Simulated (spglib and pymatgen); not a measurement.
A powder of Ta₄S₉Br₈ is tetragonal.

Simulated powder pattern, Cu Kα, λ = 1.54184 Å (kinematic, ideal powder, no thermal factors, no anomalous dispersion; the 18 strongest lines at most, above 1 %, up to 2θ = 90°):

```csv
2θ (°),I/Imax (%)
9.54,29
14.10,100
19.15,47
24.88,15
27.52,20
30.50,12
30.78,22
31.59,10
34.91,10
36.51,34
38.35,13
38.50,14
41.33,16
43.34,10
43.88,15
45.48,25
51.82,15
56.31,12
```

**Question.** Index the lines and give the lattice centring and cell parameters.

**Answer.** Centring I, a = 13.106 Å, b = 13.106 Å, c = 7.156 Å, α = 90.00°, β = 90.00°, γ = 90.00°. Lines: 9.54° (110), 14.10° (101), 19.15° (220), 24.88° (002), 27.52° (321), 30.50° (420), 30.78° (411), 31.59° (222), 34.91° (510), 36.51° (501)+(431), 38.35° (103), 38.50° (332), 41.33° (600), 43.34° (512), 43.88° (611), 45.48° (323), 51.82° (503)+(433), 56.31° (651). The structure behind the pattern has space group I4mm (No. 107); the lines alone need not fix it.

The structure is the DFT-relaxed one (GGA, GGA+U or r2SCAN) of Materials Project entry mp-559724. Analysis: spglib and pymatgen, 0.01 Å.
